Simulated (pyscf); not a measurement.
Structures and frequencies: ωB97X-D3(BJ)/def2-SVP in PySCF. MP2 and CC: frozen core, UHF for open shells. ΔMP2 is the change of the MP2 total energy from the triple- to the quadruple-zeta basis.

### Question
What is the homolytic dissociation enthalpy (298 K, CCSD(T)/def2-TZVPP + ΔMP2(QZVPP)) of the Cl–Si bond of F–Si(F)(F)–Cl (SMILES F[Si](F)(F)Cl), to F–Si•(F)–F + Cl•?

### Answer
Cl–Si to F–Si•(F)–F + Cl•: 118.1 kcal/mol. The CCSD(T) − MP2 part came from the unnamed code, without density fitting, on the same reference. Left out: the spin-orbit lowering of Cl.
